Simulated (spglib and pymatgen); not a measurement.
## Ho₃FeB₇: a form to analyse

Ho$_{3}$FeB$_{7}$: orthorhombic, a = 3.4028 Å, b = 15.6033 Å, c = 9.2512 Å, α = 90.00°, β = 90.00°, γ = 90.00°.

**Question.** Compute d for (3 -2 3) and (312) and their interplanar angle.

**Answer.** d(3 -2 3) = 1.055 Å, d(312) = 1.099 Å, angle between normals 13.4°; both lie in the zone [-7 3 9].

**Question.** Give the spacings of the planes (-2 0 3) and (1 0 -1) and the angle between them.

**Answer.** d(-2 0 3) = 1.490 Å, d(1 0 -1) = 3.194 Å, angle between normals 171.3°; both lie in the zone [010].

**Question.** Give the spacings of the planes (3 -2 0) and (1 3 -2) and the angle between them.

**Answer.** d(3 -2 0) = 1.122 Å, d(1 3 -2) = 2.425 Å, angle between normals 50.3°; both lie in the zone [4 6 11].

The structure is the DFT-relaxed one (GGA, GGA+U or r2SCAN) of Materials Project entry mp-1192262. Analysis: spglib and pymatgen, 0.01 Å.
